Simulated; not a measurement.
Input (RI-MP2/def2-TZVPPD): A basis named .json is the Basis Set Exchange file of that set.

Input for the program:
```yaml
crystal:
  periodic: [false, false, false]
  atoms:
    - {symbol: Cl, position_ang: [-0.54221995, -1.76617131, 0.01326095]}
    - {symbol: Ge, position_ang: [0.51640954, 0.00111244, -0.00070279]}
    - {symbol: Cl, position_ang: [-0.54985823, 1.76381879, -0.01177471]}
    - {symbol: H, position_ang: [2.04022379, 0.00439500, -0.00277659]}
basis:
  gaussian:
    orbitals: def2-TZVPPD.json
    fitting: {mean_field: def2-universal-jkfit, correlation: def2-TZVPPD-RIFIT.json}
total_charge: 1
magnetization: {spin_polarized: false}
correlation: {method: mp2, electrons: outside_noble_gas}
```

Output:

```
WARN dft: RAYON_NUM_THREADS=1 ignored (pool sized by the plan → 1); use --threads N
Functional definition: HF
integrals: 0.14 GiB planned
540 factors; integrals over basis functions are off by at most 1.4e0 eV
492 factors; integrals over basis functions are off by at most 1.3e2 eV
mean field: 0.62 GiB planned
mean field evaluation 1: about -81489.0951 eV, gradient 2.7e1 eV
mean field evaluation 2: about -81490.7862 eV, gradient 1.7e1 eV
mean field evaluation 4: about -81491.3589 eV, gradient 1.1e0 eV
mean field evaluation 8: about -81491.3644 eV, gradient 2.2e-6 eV
mean field -81491.36441606 eV, -2994.7524054595 hartree, gradient 2.2e-6 eV, S^2 0.000000; 0 other end points of the search recorded, 0 dependent functions left out
24 core orbitals not correlated
reference -81491.36441606 eV, -2994.7524054595 hartree; 9, 9 occupied and 140, 140 virtual orbitals, 492 factors
second order -12.67247468 eV of doubles, -0.00000000 eV of singles
Total energy: -81504.03689074 eV, -2995.2181103144 hartree
```
